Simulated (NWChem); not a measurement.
```csv
,SMILES,formula,geometry optimised at
A,C[O][Sn][OH],"CH4O2Sn, singlet",PBE0/def2-SVP
B,C[O][Pb][OH],"CH4O2Pb, singlet",PBE0/def2-SVP
C,CO[Si]O,"CH4O2Si, singlet",PBE0/def2-SVP
D,[CH3][Al]([CH3])[Cl],C2H6AlCl,PBE0/def2-SVP
```

**Question.** Rank by lowest singlet excitation energy, lowest first, as NWChem gives it at PBE/def2-SVPD, TDA; def2 core potentials past Kr. Flexible species stand in one conformer each, which need not be the lowest.

**Answer.** B (3.46 eV), A (3.83 eV), C (4.93 eV), D (5.26 eV)
